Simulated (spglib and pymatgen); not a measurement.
## ScGa₅Co structure problem

The cell below is in an arbitrary setting: basis, origin, orientation and order of atoms are not standard.

```cif
data_CoGa5Sc
_chemical_formula_sum 'Co1 Ga5 Sc1'
_space_group_name_H-M_alt 'P 1'
_space_group_IT_number 1
_cell_length_a 5.79690
_cell_length_b 6.55936
_cell_length_c 4.09904
_cell_angle_alpha 90.000
_cell_angle_beta 45.000
_cell_angle_gamma 90.000
loop_
_space_group_symop_operation_xyz
  'x, y, z'
loop_
_atom_site_label
_atom_site_type_symbol
_atom_site_fract_x
_atom_site_fract_y
_atom_site_fract_z
_atom_site_occupancy
Co1 Co 0.45246 0.19255 0.93629 1
Ga1 Ga 0.95246 0.38888 0.43629 1
Ga2 Ga 0.95246 0.99622 0.43629 1
Ga3 Ga 0.95246 0.69255 0.93629 1
Ga4 Ga 0.45246 0.38888 0.43629 1
Ga5 Ga 0.45246 0.99622 0.43629 1
Sc1 Sc 0.45246 0.69255 0.93629 1
```

**Question.** Find the space group, the conventional cell and the occupied Wyckoff positions.

**Answer.** Tetragonal, point group 4/mmm, Pearson symbol tP7; the primitive cell holds 7 atoms. Sites, in one of the equivalent choices of origin:

Space group P4/mmm (No. 123); a = b = 4.099 Å, c = 6.559 Å, α = β = γ = 90.00°

| atom | site | symmetry | x | y | z |
|---|---|---|---|---|---|
| Sc | 1a | 4/mmm | 0.0000 | 0.0000 | 0.0000 |
| Ga | 4i | 2mm. | 0.0000 | 0.5000 | 0.3037 |
| Ga | 1c | 4/mmm | 0.5000 | 0.5000 | 0.0000 |
| Co | 1b | 4/mmm | 0.0000 | 0.0000 | 0.5000 |

Coordinates from mp-1025242 of the Materials Project (computed, not measured). Analysis: spglib and pymatgen, 0.01 Å.
